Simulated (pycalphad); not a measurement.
CALPHAD calculation (pycalphad, COST 507 light-alloy database (1999)), 1 atm. These are 1990s assessments: newer ones move some temperatures and phases. Kinetics are ignored, which matters at the lower temperatures.

Molar enthalpy of Al-1.02Cu-0.32Li (at.%) in equilibrium (SER reference):

```tsv
T (°C)	H (kJ/mol)	phases
827	33.71	LIQUID
787	32.44	LIQUID
747	31.18	LIQUID
707	29.92	LIQUID
687	29.28	LIQUID
667	28.65	LIQUID
627	17.70	FCC_A1 + LIQUID
587	15.47	FCC_A1
567	14.84	FCC_A1
547	14.21	FCC_A1
507	12.98	FCC_A1
467	11.77	FCC_A1
427	10.53	FCC_A1 + ALCU_THETA
387	9.28	FCC_A1 + ALCU_THETA
347	8.07	FCC_A1 + ALCU_THETA
287	6.30	FCC_A1 + ALCU_THETA + ALCULI_TB
247	5.14	FCC_A1 + ALCULI_TB + ALCU_THETA
207	4.03	FCC_A1 + ALCULI_TB
167	2.95	FCC_A1 + ALCULI_TB
127	1.91	FCC_A1 + ALCULI_TB
```

Cooling from 667 °C to 587 °C, across the freezing range, releases 13.2 kJ/mol, or 483 J/g. The slope is 32 J/(mol K) in the liquid and 32 J/(mol K) just below the solidus, where it includes any heat of precipitation. Liquidus 654 °C, solidus 601 °C. Changes were sought between steps of 20 K, so a narrower field can be missed.

Database names, with the compositions (at.%) that they take in these runs: ALCU_THETA: Al 67 Cu 33; ALCULI_TB: Al 60 Cu 32 Li 8. FCC_A1 is fcc.
